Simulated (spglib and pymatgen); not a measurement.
Total pair distribution g(r) of the ideal crystal, all pairs weighted alike, broadened by a Gaussian of σ = 0.08 Å:

```json
[
 {"r (Å)": "2.6", "g(r)": "0.00"},
 {"r (Å)": "2.7", "g(r)": "0.17"},
 {"r (Å)": "2.8", "g(r)": "1.67"},
 {"r (Å)": "2.9", "g(r)": "4.73"},
 {"r (Å)": "3.0", "g(r)": "4.90"},
 {"r (Å)": "3.1", "g(r)": "2.74"},
 {"r (Å)": "3.2", "g(r)": "0.74"},
 {"r (Å)": "3.3", "g(r)": "0.11"},
 {"r (Å)": "3.4", "g(r)": "0.79"},
 {"r (Å)": "3.5", "g(r)": "2.32"},
 {"r (Å)": "3.6", "g(r)": "1.50"},
 {"r (Å)": "3.7", "g(r)": "0.49"},
 {"r (Å)": "3.8", "g(r)": "0.81"},
 {"r (Å)": "3.9", "g(r)": "0.50"},
 {"r (Å)": "4.0", "g(r)": "0.20"},
 {"r (Å)": "4.1", "g(r)": "0.43"},
 {"r (Å)": "4.2", "g(r)": "0.42"},
 {"r (Å)": "4.3", "g(r)": "0.31"},
 {"r (Å)": "4.4", "g(r)": "0.38"},
 {"r (Å)": "4.5", "g(r)": "0.78"},
 {"r (Å)": "4.6", "g(r)": "1.60"},
 {"r (Å)": "4.7", "g(r)": "1.20"},
 {"r (Å)": "4.8", "g(r)": "0.67"},
 {"r (Å)": "4.9", "g(r)": "0.38"},
 {"r (Å)": "5.0", "g(r)": "0.62"},
 {"r (Å)": "5.1", "g(r)": "1.84"},
 {"r (Å)": "5.2", "g(r)": "2.92"},
 {"r (Å)": "5.3", "g(r)": "1.82"},
 {"r (Å)": "5.4", "g(r)": "0.93"},
 {"r (Å)": "5.5", "g(r)": "0.40"},
 {"r (Å)": "5.6", "g(r)": "0.33"},
 {"r (Å)": "5.7", "g(r)": "0.76"},
 {"r (Å)": "5.8", "g(r)": "0.84"},
 {"r (Å)": "5.9", "g(r)": "0.87"},
 {"r (Å)": "6.0", "g(r)": "0.70"}
]
```

Q: Pick the candidate that matches the pair distribution.
A) MgCd3, Pm-3m (No. 221), a = b = c = 4.3950 Å, α = β = γ = 90.00°
B) PrCd11, Pm-3m (No. 221), a = b = c = 9.3520 Å, α = β = γ = 90.00°
C) Pm3Pr, I4/mmm (No. 139), a = b = 5.2069 Å, c = 10.3480 Å, α = β = γ = 90.00°
D) Tb3Pr, P-6m2 (No. 187), a = b = 3.6739 Å, c = 11.5923 Å, α = β = 90.00°, γ = 120.00°

A: B, PrCd11, Pm-3m (No. 221), a = b = c = 9.3520 Å, α = β = γ = 90.00°

Other candidates: Tb3Pr, DFT-relaxed, Materials Project mp-1217621; Pm3Pr, DFT-relaxed, Materials Project mp-1186526; MgCd3, DFT-relaxed, Materials Project mp-1094839.

The structure is the DFT-relaxed one (GGA, GGA+U or r2SCAN) of Materials Project entry mp-1201245. Analysis: spglib and pymatgen, 0.01 Å.
